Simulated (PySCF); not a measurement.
Al(Cl)(H)(SH) (AlClH₂S), SMILES [SH][AlH][Cl]. Atoms are numbered in the order given.

```xyz
5

Al    -0.7635    -0.0330     0.0000
Cl     0.3611    -1.7994     0.0000
H     -2.3309    -0.0857     0.0000
S      0.2888     1.8646     0.0000
H      1.4958     1.2715     0.0000
```

Geometry: PBE0-D3(BJ)/def2-TZVP. The values are those of a single conformer.

Method: IEF-PCM-M06-2X/def2-SVP run with PySCF 2.14.0.

The values are the electrostatic part of the solvation free energy, E(continuum) − E(gas) at the gas-phase geometry, in a cavity of scaled van der Waals radii (PySCF's table); cavitation and dispersion terms are not included. A continuum can't describe solvent molecules that bind to the metal. In vacuum the orbital gap is 8.61 eV. The dipole moment in vacuum is 0.12 D.

Estimate the values in water (ε = 78.36), dimethylsulfoxide (ε = 46.83), n-hexane (ε = 1.88). (Estimate from the structure and the level; the computed values follow.)


| solvent | ε | ΔG(elec) (kcal/mol) | dipole (D) | gap (eV) |
|---|---|---|---|---|
| water | 78.36 | -5.4 | 0.06 | 8.90 |
| dimethylsulfoxide | 46.83 | -5.3 | 0.07 | 8.90 |
| n-hexane | 1.88 | -1.9 | 0.11 | 8.71 |
